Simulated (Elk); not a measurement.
**Electronic structure of magnetic ScCo**

Wanted: the exchange-split electronic structure of ScCo.

Program: Elk 11.2.3 (patched build). Level of theory: PBE; all-electron APW+lo, Dirac cores, scalar-relativistic bands. Results are calculated unless marked as measured.

### Step 1. The structure

The structure is cubic, space group Pm-3m (No. 221). Conventional cell: a = 3.145 Å, b = 3.145 Å, c = 3.145 Å, α = 90.00°, β = 90.00°, γ = 90.00°. Nearest to Sc lie 8 Co at 2.72 Å. Co has 8 Sc at 2.72 Å nearest. Farther neighbours are not listed.

### Step 2. The magnetic state

Bands and densities of states are read from a converged potential, so the magnetic state comes first.

This is the lowest of the starts that converged (ferro +).

Moments are seeded by fields in the spheres (the last three columns under atoms), set against the wanted direction and reduced each loop.

The input, elk.in:

```
tasks
  0
  33
  73

xctype
  20

rgkmax
  7.0

nempty
  12

swidth
  0.005

reducebf
  0.5

epsengy
  1e-05

maxscl
  100

lmaxi
  2

nrmtscf
  0.5

spinpol
  .true.

sppath
  './'

avec
  5.94318866195 0.00000000000 0.00000000000
  0.00000000000 5.94318866195 0.00000000000
  0.00000000000 0.00000000000 5.94318866195

atoms
  2
  'Sc.in'
  1
  0.5000000000 0.5000000000 0.5000000000   0.000000 0.000000 0.000000
  'Co.in'
  1
  0.0000000000 0.0000000000 0.0000000000   0.000000 0.000000 -0.060000

ngridk
  8 8 8

plot3d
  0 0 0
  1 0 0
  0 1 0
  0 0 1
  16 16 16
```

Command:

```bash
$ OMP_NUM_THREADS=4 elk
```

Numbers of over 12 decimals in the logs are rounded to 6 here.

The program printed:

```text
Warning(gndstate): core states of species 2 leak from the muffin-tin :   0.4252632246E-03

--- INFO.OUT ---
┌─────────────────────────┐
│ Elk code version 11.2.3 │
└─────────────────────────┘

All units are atomic (Hartree, Bohr, etc.)

┌─────────────────────────────────────────────────┐
│ Ground-state run starting from atomic densities │
└─────────────────────────────────────────────────┘

Lattice vectors :
   5.943188662       0.000000000       0.000000000
   0.000000000       5.943188662       0.000000000
   0.000000000       0.000000000       5.943188662

Species : 1 (Sc)
 parameters loaded from : Sc.in
 name : scandium
 nuclear charge    :   -21.00000000
 electronic charge :    21.00000000
 atomic mass :    81949.61073
 muffin-tin radius :    2.400000000
 number of radial points in muffin-tin :    249
 inner part over the whole radius :   0.9435146705E-02
 number on inner part of muffin-tin    :    171
 approximate nuclear radius :   0.6711386133E-04
 number of mesh points to nuclear radius :     74
 atomic positions (lattice), magnetic fields (Cartesian) :
  1 :   0.00000000  0.00000000  0.00000000    0.00000000  0.00000000  0.00000000

Species : 2 (Co)
 parameters loaded from : Co.in
 name : cobalt
 nuclear charge    :   -27.00000000
 electronic charge :    27.00000000
 atomic mass :    107428.6517
 muffin-tin radius :    2.400000000
 number of radial points in muffin-tin :    249
 inner part over the whole radius :   0.9633175861E-02
 number on inner part of muffin-tin    :    172
 approximate nuclear radius :   0.7243775530E-04
 number of mesh points to nuclear radius :     76
 atomic positions (lattice), magnetic fields (Cartesian) :
  1 :   0.50000000  0.50000000  0.50000000    0.00000000  0.00000000 -0.06000000

Total number of atoms per unit cell :    2
Total muffin-tin volume :    115.8116716
 ratio of muffin-tin to unit cell volume :   0.5516883075

Spin treatment :
 spin-polarised
 global magnetic field (Cartesian) :    0.000000000       0.000000000       0.000000000
 collinear magnetisation in z-direction

Number of Bravais lattice symmetries :   48
Number of crystal symmetries         :   48
Crystal has inversion symmetry
Real symmetric eigensolver will be used

k-point grid :      8     8     8
k-point offset :    0.000000000       0.000000000       0.000000000
k-point set is reduced with full crystal symmetry group
Total number of k-points :       35

Muffin-tin radius times maximum |G+k| :    7.000000000
 using average radius
Maximum |G+k| for APW functions       :    2.916666667
Maximum (1/2)|G+k|²                   :    4.253472222
Maximum |G| for potential and density :    12.00000000
Constant for pseudocharge density :    7
 order of it for each species :   14  14
 order of it for pair densities of each species (exact exchange by exxq0 0: 14) :   10  10
Radial integration step length :    1

G-vector grid sizes :     24    24    24
Number of G-vectors :     6043

Maximum angular momentum used for
 APW functions            :    8
 outer part of muffin-tin :    6
 inner part of muffin-tin :    2

Number of empty states         :     24
Total number of valence states :     76
Total number of core states    :     22

Third-order local-orbitals added for an l without core states : T
Total number of local-orbitals :     40

Exchange-correlation functional :     20     0     0
 Perdew-Burke-Ernzerhof, Phys. Rev. Lett. 77, 3865 (1996)
 gradient requirement :    1
 generalised gradient approximation (GGA)

Smearing type :    3
 Fermi-Dirac
Smearing width :   0.5000000000E-02
Effective electronic temperature (K) :    1578.875124

Mixing type :    3
 Broyden mixing, J. Phys. A: Math. Gen. 17, L317 (1984)

Kohn-Sham potential initialised from atomic data

┌──────────────────────────────┐
│ Self-consistent loop started │
└──────────────────────────────┘

┌─────────────────┐
│ Loop number : 1 │
└─────────────────┘

Energies :
 Fermi                       :     0.170919
 sum of occupied eigenvalues :     -1253.5190498535
 electron kinetic            :      2187.9343759538
 core electron kinetic       :      1994.1708377172
 Coulomb                     :     -4246.6410246866
 Coulomb potential           :     -3301.9199511397
 nuclear-nuclear             :     -355.78825474117
 electron-nuclear            :     -4492.1075287517
 Hartree                     :      601.25475880635
 Madelung                    :     -2595.6810491167
 xc potential                :     -139.46509263820
 xc effective B-field        :    -0.33935496673088E-01
 external B-field            :      0.000000
 exchange                    :     -97.023329385173
 correlation                 :     -2.163828
 electron entropic           :    -0.43680517249897E-02
 total energy                :     -2157.8981740331
 (external B-field energy excluded from total)

Density of states at Fermi energy :    51.46445232
 (states/Hartree/unit cell)

Estimated indirect band gap :   0.1268481439E-02
 from k-point 31 to k-point 4
Estimated direct band gap   :   0.6090575069E-02
 at k-point 4

Charges :
 core                        :    22.00000000
 valence                     :    26.00000000
 interstitial                :    2.386224372
 muffin-tins (core leakage)
  species : 1 (Sc)
   atom 1                    :    18.86847456     ( -0.4689691494E-04)
  species : 2 (Co)
   atom 1                    :    26.74530107     (  0.4219670047E-03)
 total in muffin-tins        :    45.61377563
 total calculated charge     :    47.99954268
 total charge                :    48.00000000
 error                       :   0.4573239277E-03

Moments :
 interstitial                :  -0.2165452270
 muffin-tins
  species : 1 (Sc)
   atom 1                    :  -0.1893424599
  species : 2 (Co)
   atom 1                    :    1.132093630
 total in muffin-tins        :   0.9427511702
 total moment                :   0.7262059432

[... earlier loops left out ...]

┌──────────────────┐
│ Loop number : 26 │
└──────────────────┘

Energies :
 Fermi                       :     0.262295
 sum of occupied eigenvalues :     -1249.5120755823
 electron kinetic            :      2184.9116708891
 core electron kinetic       :      1994.0842619420
 Coulomb                     :     -4243.8234091388
 Coulomb potential           :     -3306.2462501163
 nuclear-nuclear             :     -355.78825474117
 electron-nuclear            :     -4482.1939433858
 Hartree                     :      594.15878898816
 Madelung                    :     -2590.7002840807
 xc potential                :     -128.17077291410
 xc effective B-field        :    -0.67202239533567E-02
 external B-field            :      0.000000
 exchange                    :     -96.648671854638
 correlation                 :     -2.163711
 electron entropic           :    -0.26895155512766E-02
 total energy                :     -2157.7268104874
 (external B-field energy excluded from total)

Density of states at Fermi energy :    30.40617637
 (states/Hartree/unit cell)

Estimated indirect band gap :   0.7973329331E-03
 from k-point 31 to k-point 19
Estimated direct band gap   :   0.4693668818E-02
 at k-point 31

Charges :
 core                        :    22.00000000
 valence                     :    26.00000000
 interstitial                :    2.545552405
 muffin-tins (core leakage)
  species : 1 (Sc)
   atom 1                    :    19.23799331     ( -0.4689700312E-04)
  species : 2 (Co)
   atom 1                    :    26.21645428     (  0.4252632246E-03)
 total in muffin-tins        :    45.45444759
 total calculated charge     :    47.99951071
 total charge                :    48.00000000
 error                       :   0.4892941846E-03

Moments :
 interstitial                :  -0.1049076479
 muffin-tins
  species : 1 (Sc)
   atom 1                    :  -0.1086531749
  species : 2 (Co)
   atom 1                    :   0.4445408092
 total in muffin-tins        :   0.3358876344
 total moment                :   0.2309799864

┌──────────────────────────────┐
│ Self-consistent loop stopped │
└──────────────────────────────┘

Warning : core states of species 2 leak from the muffin-tin :   0.4252632246E-03

Wrote STATE.OUT
```

It took 22 s on 4 threads of Arm Neoverse N1, shared host; peak memory 0.08 GiB; 78 s of CPU time.

This step gave:

```yaml
density_of_states_at_the_fermi_level: 1.117 states/eV/cell
moment_between_the_spheres: -0.1049 μB
magnetization: 0.2310 μB
final_state: ferromagnetic
largest_moment: 0.4445 μB
```

### Step 3. Bands and density of states

The potential is kept. Point names follow a standard table for this cell's lattice and can differ from other conventions. The density of states is interpolated from the levels on the mesh (so its value at the Fermi level can differ from the smeared one of the ground-state run), and the bands are solved anew along a path of special points.

Edit elk.in of step 2 so:

```diff
@@ -1,5 +1,5 @@
 tasks
-  0
-  33
-  73
+  10
+  20
+  15
 
@@ -50,3 +50,3 @@
   1
-  0.0000000000 0.0000000000 0.0000000000   0.000000 0.000000 -0.060000
+  0.0000000000 0.0000000000 0.0000000000   0.000000 0.000000 -0.000060
 
@@ -55,7 +55,14 @@
 
-plot3d
-  0 0 0
-  1 0 0
-  0 1 0
-  0 0 1
-  16 16 16
+wplot
+  300 60 1
+  -0.35000 0.25000
+
+plot1d
+  7 84
+  0.00000000 0.00000000 0.00000000
+  0.00000000 0.50000000 0.00000000
+  0.50000000 0.50000000 0.00000000
+  0.00000000 0.00000000 0.00000000
+  0.50000000 0.50000000 0.50000000
+  0.00000000 0.50000000 0.00000000
+  0.50000000 0.50000000 0.50000000
```

Command:

```bash
$ OMP_NUM_THREADS=4 elk
```

The program printed:

```text
┌─────────────────────────────────┐
│ Elk code version 11.2.3 started │
└─────────────────────────────────┘

Info(readinput): the functional depends on the density's gradient
 twice the muffin-tin radial points are taken where nrmtscf is not given

┌───────────────────┐
│ Current task : 10 │
└───────────────────┘

Info(findsymcrys): atomic basis shift (lattice) :
  0.5000000000      0.5000000000      0.5000000000
See GEOMETRY.OUT for new atomic positions

Info(writedos):
 Total density of states written to TDOS.OUT

 Partial density of states written to PDOS_Sss_Aaaaa.OUT
 for all species and atoms

 Spin-quantisation axis :    0.000000000       0.000000000       1.000000000

 Eigenvalues of a random matrix symmetrised with the site
 symmetries in the Yₗₘ basis written to ELMIREP.OUT for all
 species and atoms. Degenerate eigenvalues correspond to
 irreducible representations of each site symmetry group

 Interstitial density of states written to IDOS.OUT

 Fermi energy is at zero in plots

 DOS units are states/Hartree/unit cell

┌───────────────────┐
│ Current task : 20 │
└───────────────────┘

Info(bandstr):
 Band structure plot written to BAND.OUT

 Fermi energy is at zero in plot

 Vertex location lines written to BANDLINES.OUT

┌───────────────────┐
│ Current task : 15 │
└───────────────────┘

Info(writelsj):
 muffin-tin L, S and J expectation values written to LSJ.OUT

┌──────────────────┐
│ Elk code stopped │
└──────────────────┘
```

Wall time 7.3 s (4 threads); peak memory 0.1 GiB; 27 s of CPU time.

The electronic bands at the labelled points (eV, zero at the Fermi level; # counts the bands kept):

```tsv
point	up #5	up #6	up #7	up #8	down #5	down #6	down #7	down #8
Γ	-0.87	-0.87	1.85	1.85	-0.60	-0.60	2.02	2.02
0.55 of the way	-0.97	-0.74	1.38	1.50	-0.70	-0.45	1.42	1.77
X	-1.03	-0.64	0.10	0.92	-0.75	-0.34	0.69	0.76
0.45 of the way	-1.11	-0.60	-0.03	1.76	-0.87	-0.53	0.55	1.67
M	-0.51	0.16	1.20	1.20	0.22	0.66	1.08	1.08
halfway	-1.15	-0.87	1.47	1.80	-0.86	-0.59	1.61	1.95
Γ	-0.87	-0.87	1.85	1.85	-0.60	-0.60	2.02	2.02
halfway	-1.37	-1.37	1.64	1.65	-1.13	-1.13	1.80	1.80
R	-0.83	-0.83	-0.48	-0.48	-0.94	-0.94	0.26	0.26
halfway	-1.36	-0.40	-0.11	1.30	-1.12	-0.46	0.49	1.46
X	-1.03	-0.64	0.10	0.92	-0.75	-0.34	0.69	0.76
0.47 of the way	-1.32	-0.45	-0.09	1.42	-1.08	-0.49	0.51	1.56
R	-0.83	-0.83	-0.48	-0.48	-0.94	-0.94	0.26	0.26
```

The density of states has structure finer than the step of the table below, so its rows give means over 0.5 eV, whole bins alone (the curve runs from -9.52 to 6.75 eV). Peaks (eV: height): up -2.29: 2.90, -1.58: 3.41, -1.09: 5.22, 1.69: 2.85; down -2.01: 2.22, -1.31: 4.73, -0.82: 4.83, 3.97: 2.98; Sc1 d up 1.69: 1.36, 2.34: 1.00, 3.10: 0.934, 4.03: 2.17; Sc1 d down 1.74: 0.970, 2.29: 1.05, 2.99: 0.903, 3.97: 2.27; Co2 d up -2.29: 1.68, -1.58: 2.60, -1.09: 4.31.

Density of states against energy, zero at the Fermi level; means over each step; values in states/eV/cell:

```tsv
energy (eV)	up	down	Sc1 d up	Sc1 d down	Co2 d up	Co2 d down
-7.0	0	0	0	0	0	0
-6.5	0.00214	0.00678	0	0	0	0
-6.0	0.0464	0.0555	4.2e-5	6.2e-5	4.2e-5	6.2e-5
-5.5	0.0835	0.0907	3.1e-4	4.0e-4	3.9e-4	4.4e-4
-5.0	0.120	0.124	0.00102	0.00122	0.00156	0.00148
-4.5	0.160	0.165	0.00278	0.00324	0.00497	0.00425
-4.0	0.232	0.230	0.00743	0.00814	0.0154	0.0119
-3.5	0.476	0.395	0.0343	0.0272	0.0765	0.0419
-3.0	0.531	0.557	0.0676	0.0782	0.124	0.0922
-2.5	1.49	0.693	0.153	0.0945	0.794	0.241
-2.0	1.72	1.73	0.116	0.206	1.18	0.919
-1.5	2.70	2.14	0.194	0.187	2.10	1.52
-1.0	3.64	3.44	0.180	0.275	2.94	2.63
-0.5	0.694	2.09	0.0834	0.161	0.365	1.41
0.0	0.536	0.238	0.0649	0.0247	0.314	0.0849
0.5	0.780	0.669	0.141	0.0570	0.329	0.469
1.0	0.836	1.14	0.252	0.246	0.255	0.606
1.5	1.66	1.47	0.761	0.587	0.354	0.465
2.0	0.503	1.12	0.271	0.541	0.0894	0.295
2.5	1.22	1.19	0.782	0.757	0.121	0.146
3.0	1.05	1.04	0.731	0.714	0.0831	0.0988
3.5	0.834	0.830	0.571	0.562	0.0901	0.106
4.0	1.89	1.90	1.43	1.42	0.209	0.236
4.5	0.474	0.385	0.329	0.258	0.0540	0.0504
5.0	0.187	0.204	0.119	0.133	0.0197	0.0209
5.5	0.633	0.703	0.457	0.498	0.0193	0.0237
6.0	0.600	0.547	0.370	0.323	0.0255	0.0287
```

### Step 4. Outcome

```json
{
  "state": "ferromagnetic",
  "largest moment": "0.445 μB"
}
```

In words: Right at the Fermi level (the table gives means over its steps) the density of states is 0.55 states/eV a cell for spin up and 0.21 for spin down. Within the window shown, the centres of the Co2 d states of the two spins lie 0.44 eV apart, a rough measure of the splitting of the spins. The state is the lowest of the starts that converged. These are Kohn–Sham levels without spin–orbit coupling.

[Logs and program files are shortened in this print: banners, set-up blocks, solver, clock and traceback lines can be left out without a mark of their own.]

[Logs are printed without paths, hosts, clocks, repeated set-up lines and the standing remarks that a program may print on its own settings, such as how far it seeks lower states.]

[Hosts, paths, dates, database ids (printed as entryN), source tags and the programs' standing remarks are cut or masked in the printed files.]

[Where a cell is said to come from a database of computed structures, the database is the Materials Project.]
